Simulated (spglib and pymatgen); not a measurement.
Space group Pm (No. 6); a = 6.637 Å, b = 8.136 Å, c = 6.916 Å, α = 90.00°, β = 90.22°, γ = 90.00°

```
atom  site  symmetry       x       y       z
----  ----  --------  ------  ------  ------
Mn      1a         m  0.3033  0.0000  0.3403
Cd      1b         m  0.8040  0.5000  0.6599
Cu      2c         1  0.3038  0.2479  0.8249
Cu      2c         1  0.8005  0.2477  0.1770
Ge      1b         m  0.3075  0.5000  0.3231
Ge      1a         m  0.8074  0.0000  0.6733
Se      2c         1  0.4353  0.2553  0.1575
Se      2c         1  0.9389  0.2341  0.8505
Se      1b         m  0.9411  0.5000  0.2981
Se      1a         m  0.4381  0.0000  0.6830
Se      1b         m  0.4012  0.5000  0.6635
Se      1a         m  0.9204  0.0000  0.3388
```

Q: Expand the sites to the full conventional cell.

A: 16 atoms, in fractional coordinates:

```csv
atom,x,y,z
Mn,0.3033,0.0000,0.3403
Cd,0.8040,0.5000,0.6599
Cu,0.3038,0.2479,0.8249
Cu,0.3038,0.7521,0.8249
Cu,0.8005,0.2477,0.1770
Cu,0.8005,0.7523,0.1770
Ge,0.3075,0.5000,0.3231
Ge,0.8074,0.0000,0.6733
Se,0.4353,0.2553,0.1575
Se,0.4353,0.7447,0.1575
Se,0.9389,0.2341,0.8505
Se,0.9389,0.7659,0.8505
Se,0.9411,0.5000,0.2981
Se,0.4381,0.0000,0.6830
Se,0.4012,0.5000,0.6635
Se,0.9204,0.0000,0.3388
```

Coordinates from mp-1222062 of the Materials Project (computed, not measured). Analysis: spglib and pymatgen, 0.01 Å.
